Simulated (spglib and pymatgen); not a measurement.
# Ni3Sn2 structure problem

```
CELL_PARAMETERS angstrom
      7.09907     0.00000     0.00000
      0.00000     5.15978     0.00000
      0.00000     0.00000     8.11883
ATOMIC_POSITIONS crystal
  Ni 0.90792 0.75000 0.37193
  Ni 0.09208 0.25000 0.62807
  Ni 0.59208 0.25000 0.87193
  Ni 0.40792 0.75000 0.12807
  Ni 0.23560 0.99600 0.37642
  Ni 0.76440 0.00400 0.62358
  Ni 0.26440 0.00400 0.87642
  Ni 0.73560 0.99600 0.12358
  Ni 0.73560 0.50400 0.12358
  Ni 0.26440 0.49600 0.87642
  Ni 0.76440 0.49600 0.62358
  Ni 0.23560 0.50400 0.37642
  Sn 0.56048 0.75000 0.40398
  Sn 0.43952 0.25000 0.59602
  Sn 0.93952 0.25000 0.90398
  Sn 0.06048 0.75000 0.09602
  Sn 0.09580 0.75000 0.64084
  Sn 0.90420 0.25000 0.35916
  Sn 0.40420 0.25000 0.14084
  Sn 0.59580 0.75000 0.85916
```

Question: Write the same structure as an XYZ file.

Answer: 
```xyz
20
Lattice="7.0991 0.0000 0.0000 0.0000 5.1598 0.0000 0.0000 0.0000 8.1188" Properties=species:S:1:pos:R:3 pbc="T T T"
Ni     6.4454     3.8698     3.0196
Ni     0.6537     1.2899     5.0992
Ni     4.2032     1.2899     7.0791
Ni     2.8959     3.8698     1.0398
Ni     1.6725     5.1391     3.0561
Ni     5.4265     0.0206     5.0627
Ni     1.8770     0.0206     7.1155
Ni     5.2221     5.1391     1.0033
Ni     5.2221     2.6005     1.0033
Ni     1.8770     2.5593     7.1155
Ni     5.4265     2.5593     5.0627
Ni     1.6725     2.6005     3.0561
Sn     3.9789     3.8698     3.2798
Sn     3.1202     1.2899     4.8390
Sn     6.6697     1.2899     7.3393
Sn     0.4294     3.8698     0.7796
Sn     0.6801     3.8698     5.2029
Sn     6.4190     1.2899     2.9160
Sn     2.8694     1.2899     1.1435
Sn     4.2296     3.8698     6.9754
```

Coordinates from mp-669720 of the Materials Project (computed, not measured). Worked out with spglib and pymatgen to 0.01 Å.
